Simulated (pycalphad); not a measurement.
**Effect of Sn content in Zn-Sn**

CALPHAD calculation (pycalphad, COST 507 light-alloy database (1999)), 1 atm. These are 1990s assessments: newer ones move some temperatures and phases. Amounts are mole fractions of atoms.

```tsv
alloy	liquidus (K)	first solid	solidus (K)	phases at 300 K
Zn-23.83Sn (wt.%)	651	hcp (Zn)	472	hcp (Zn) 0.85, bct (Sn) 0.15
Zn-43.06Sn (wt.%)	639	hcp (Zn)	472	hcp (Zn) 0.71, bct (Sn) 0.29
Zn-58.89Sn (wt.%)	(withheld)	hcp (Zn)	472	(withheld)
Zn-72.16Sn (wt.%)	585	hcp (Zn)	472	bct (Sn) 0.59, hcp (Zn) 0.41
```

Question: Fill in the missing entries.

Answer: 
- Zn-58.89Sn (wt.%), liquidus (K): 620
- Zn-58.89Sn (wt.%), phases at 300 K: hcp (Zn) 0.56, bct (Sn) 0.44
